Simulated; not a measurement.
```yaml
crystal:
  lattice:
    - [0.00000, 2.95410, 2.95410]
    - [2.95410, 0.00000, 2.95410]
    - [2.95410, 2.95410, 0.00000]
  atoms:
    - { symbol: Pt, position: [0.00000, 0.00000, 0.00000] }
    - { symbol: S, position: [0.25000, 0.25000, 0.25000] }
    - { symbol: S, position: [0.75000, 0.75000, 0.75000] }
```

Problem. Compute the reciprocal basis b1, b2, b3 (a_i·b_j = 2π δ_ij).

Solution. rows in 1/Å:
```
-1.0635   1.0635   1.0635
 1.0635  -1.0635   1.0635
 1.0635   1.0635  -1.0635
```

Zone volume 4.811 Å⁻³.

Problem. Reduce the Γ-centred 10×10×10 Monkhorst–Pack mesh by symmetry and time reversal: how many points are left?

Solution. 47 of 1000.

The structure was relaxed: HSE06, not spin-polarised, no dispersion term. These elements were put into this structure type; it need not be a real phase. Analysis: spglib and pymatgen, 0.01 Å.
